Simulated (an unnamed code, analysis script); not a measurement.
Entries from a set of simulations; values are calculated unless marked as measured.

## Co3Sn2S2: how near to magnetism

Symmetry: R-3m, No. 166, trigonal system. Conventional cell: a = 5.357 Å, b = 5.357 Å, c = 13.127 Å, α = 90.00°, β = 90.00°, γ = 120.00°. Nearest to Co lie 2 S at 2.17 Å. Nearest to Sn lie 6 Co at 2.68 Å and 2 S at 2.85 Å. Nearest to Sn lie 6 Co at 2.68 Å and 6 S at 3.16 Å. Nearest to S lie 3 Co at 2.17 Å and 4 Sn at 2.85 to 3.16 Å. Farther neighbours and most contacts between anions are not listed.

```xyz
7
Lattice="2.6787 1.5465 4.3758 -2.6787 1.5465 4.3758 0.0000 -3.0931 4.3758" Properties=species:S:1:pos:R:3 pbc="T T T"
Co    0.0000   -1.5465    2.1879
Co    1.3393    0.7733    2.1879
Co   -1.3393    0.7733    2.1879
Sn    0.0000    0.0000    6.5637
Sn    0.0000    0.0000    0.0000
S     0.0000    0.0000    3.7151
S     0.0000    0.0000    9.4123
```

```yaml
method: PBE, PAW set soft_2; collinear runs at fixed total moment and in a field on the spins (and 4 further levels or steps)
program: the unnamed code and analysis script 1
settings_of_one_run: cutoff 420 eV, 9×9×9 k-mesh, Fermi-Dirac occupations, smearing width 0.05 eV
state_of_the_free_run: ferromagnetic
net_moment_of_the_free_run: 0.968 μB
energy_of_the_free_run_from_the_state_without_spin: -29.2 meV a cell
lowest_of_the_fixed_moments_tried: M = 1 μB, -28.6 meV
dm_db_between_0_and_300_t: 0.0553 μB a cell per 1000 T
```

At this level the system is magnetic: the free run keeps 0.344 μB on the largest site. No other order was typed. Among the fixed moments, E(M) falls 28.6 meV below the state without spin and is lowest near 1 μB on this grid.

Measured cost of this study's runs, whether or not they are used above (unnamed code, Co3Sn2S2, 7 atoms, cutoff 420 eV), on shared hosts:

| run | level | k-mesh | hardware | runs | wall time |
| --- | --- | --- | --- | --- | --- |
| SCF | PBE, spin-polarised | 8×8×8 | 1 thread of Arm Neoverse N1 | 1 | 2.4 min |
| SCF, from a saved state | PBE, spin-polarised | 9×9×9 | 2 threads of Arm Neoverse N1 | 1 | 39 s |
| SCF | PBE | 9×9×9 | 1 thread of Arm Neoverse N1 | 2 | 45 to 48 s each |
| SCF | PBE, spin-polarised | 9×9×9 | 1 thread of Arm Neoverse N1 | 13 | 2.6 to 8.6 min each |
| SCF (altered settings) | PBE, spin-polarised | 9×9×9 | 2 threads of Arm Neoverse N1 | 1 | 89 s |

Each time is that of one step. Some steps read the files of earlier runs, which need not all be listed here.

[Logs and program files are shortened in this print: banners, set-up blocks, solver, clock and traceback lines can be left out without a mark of their own.]

[Logs are printed without paths, hosts, clocks, repeated set-up lines and the standing remarks that a program may print on its own settings, such as how far it seeks lower states.]

[Hosts, paths, dates, database ids (printed as entryN), source tags and the programs' standing remarks are cut or masked in the printed files.]
